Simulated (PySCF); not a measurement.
Gas-phase reaction: 2 SiHCl + 3 H2 → 2 SiH4 + 2 Cl

Energies from PySCF, thermal terms from the rigid-rotor harmonic-oscillator model, ideal gas at 1 bar. † marks an energy on the PBE0/def2-TZVP geometry and frequencies; other levels use their own. CCSD(T) freezes the core. 6-31G* has spherical d functions here. Open shells (unrestricted): Cl (multiplicity 2); the rest are closed-shell singlets. Spin-orbit splitting is ignored; it lowers the true energy and changes the entropy of Cl. B3LYP is the form with VWN-RPA correlation. SiHCl: computed as isolated molecules; such fragments, hydroxides, amides, oligomers or adducts are transient or little studied in the gas. CCSD(T) isn't extrapolated to the basis-set limit.

```json
[
 {"level": "B3LYP/6-31G*", "ΔH°(298 K), kJ": "…"},
 {"level": "BLYP/def2-TZVP†", "ΔH°(298 K), kJ": "206"},
 {"level": "CCSD(T)/def2-TZVPP†", "ΔH°(298 K), kJ": "161"},
 {"level": "M06-2X/def2-TZVP†", "ΔH°(298 K), kJ": "209"},
 {"level": "PBE/def2-SVP", "ΔH°(298 K), kJ": "…"},
 {"level": "PBE/def2-TZVP†", "ΔH°(298 K), kJ": "211"},
 {"level": "PBE0/def2-SVP†", "ΔH°(298 K), kJ": "129"},
 {"level": "PBE0/def2-TZVP", "ΔH°(298 K), kJ": "…"},
 {"level": "r2SCAN/def2-TZVP†", "ΔH°(298 K), kJ": "167"},
 {"level": "LDA/def2-TZVP†", "ΔH°(298 K), kJ": "233"},
 {"level": "ωB97M-V/def2-TZVP†", "ΔH°(298 K), kJ": "…"}
]
```

Question: Fill in the missing entries.

Answer: 
- B3LYP/6-31G*, ΔH°(298 K), kJ: 151
- PBE/def2-SVP, ΔH°(298 K), kJ: 176
- PBE0/def2-TZVP, ΔH°(298 K), kJ: 164
- ωB97M-V/def2-TZVP†, ΔH°(298 K), kJ: 200
